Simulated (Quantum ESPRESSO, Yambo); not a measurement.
# G0W0 results for Ba2NCl at -1.5 % isotropic strain

```cif
data_Ba6Cl3N3
_chemical_formula_sum 'N3 Cl3 Ba6'
_space_group_name_H-M_alt 'R-3m :H'
_space_group_IT_number 166
_space_group_name_Hall '-R 3 2"'
_cell_length_a 3.98522
_cell_length_b 3.98522
_cell_length_c 22.26770
_cell_angle_alpha 90.000
_cell_angle_beta 90.000
_cell_angle_gamma 120.000
loop_
_atom_site_label
_atom_site_type_symbol
_atom_site_symmetry_multiplicity
_atom_site_Wyckoff_symbol
_atom_site_fract_x
_atom_site_fract_y
_atom_site_fract_z
_atom_site_occupancy
N1 N 3 b 0.00000 0.00000 0.50000 1
Cl1 Cl 3 a 0.00000 0.00000 0.00000 1
Ba1 Ba 6 c 0.00000 0.00000 0.23204 1
```
(The calculation used a cell of 4 atoms; values per cell refer to that cell.)

The PBEsol cell relaxed from Materials Project entry mp-1018099 was given an isotropic strain of -1.5 % on all lattice vectors, and the atoms were relaxed again.

Starting point: PBEsol (pw.x of Quantum ESPRESSO, ONCV potentials, without SOC). G0W0 in Yambo: 4×4×4 Γ-centred k mesh, 118 bands and a 6 Ry block in the screening, 118 bands in G with the Bruneval-Gonze terminator, plasmon pole fitted at 27.2 eV.

| Quantity | Value |
|---|---|
| PBEsol gap along the band path | 0.76 eV |
| PBEsol gap between the mesh's edge points (F → F) | 0.76 eV |
| G0W0 gap between the same points | 1.53 eV |

```json
[
 {"k point": "Γ", "band": "VB", "E PBEsol (eV)": "-0.76", "E QP (eV)": "-1.17", "shift (eV)": "-0.40", "Z": "0.77"},
 {"k point": "Γ", "band": "CB", "E PBEsol (eV)": "1.91", "E QP (eV)": "2.33", "shift (eV)": "0.42", "Z": "0.83"},
 {"k point": "L", "band": "VB", "E PBEsol (eV)": "-0.20", "E QP (eV)": "-0.58", "shift (eV)": "-0.39", "Z": "0.78"},
 {"k point": "L", "band": "CB", "E PBEsol (eV)": "1.44", "E QP (eV)": "1.85", "shift (eV)": "0.41", "Z": "0.83"},
 {"k point": "F", "band": "VB", "E PBEsol (eV)": "0.00", "E QP (eV)": "-0.39", "shift (eV)": "-0.39", "Z": "0.78"},
 {"k point": "F", "band": "CB", "E PBEsol (eV)": "0.76", "E QP (eV)": "1.13", "shift (eV)": "0.38", "Z": "0.83"}
]
```

Energies count from the PBEsol valence-band maximum.

Convergence of the G0W0 settings was not tested.

The structure is a Materials Project entry; no match was found in the copy of COD used, and its stability was not checked.
